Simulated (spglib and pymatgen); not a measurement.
Simulated powder pattern, Cu Kα1, λ = 1.54056 Å (kinematic, ideal powder, no thermal factors, no anomalous dispersion; the 14 strongest lines at most, above 1 %, up to 2θ = 90°):

| 2θ (°) | I/Imax (%) |
|---|---|
| 23.84 | 24 |
| 28.63 | 19 |
| 28.80 | 100 |
| 29.56 | 83 |
| 29.59 | 74 |
| 29.74 | 95 |
| 30.29 | 23 |
| 30.77 | 32 |
| 31.50 | 31 |
| 33.83 | 52 |
| 36.80 | 32 |
| 49.24 | 25 |
| 50.27 | 21 |
| 51.41 | 27 |

Task: Which structure gives this pattern?
(A) Re2SbO6, C2/c (No. 15), a = 16.0883 Å, b = 4.9589 Å, c = 5.5048 Å, α = γ = 90.00°, β = 91.70°
(B) KSbO3, Fd-3m, origin choice 1 (No. 227), a = b = c = 10.6287 Å, α = β = γ = 90.00°
(C) ErSbO4, P-1 (No. 2), a = 5.2974 Å, b = 7.4306 Å, c = 7.5466 Å, α = 81.38°, β = 88.07°, γ = 89.65°
(D) Sb2WO6, P2₁ (No. 4), a = 5.5575 Å, b = 4.9745 Å, c = 9.2544 Å, α = γ = 90.00°, β = 96.47°

Result: C, ErSbO4, P-1 (No. 2), a = 5.2974 Å, b = 7.4306 Å, c = 7.5466 Å, α = 81.38°, β = 88.07°, γ = 89.65°

Other candidates: Re2SbO6, DFT-relaxed, Materials Project mp-15910; KSbO3, DFT-relaxed, Materials Project mp-16293; Sb2WO6, DFT-relaxed, Materials Project mp-28918.

Structure: Materials Project mp-1213308, relaxed with DFT. By spglib and pymatgen, symprec 0.01 Å.
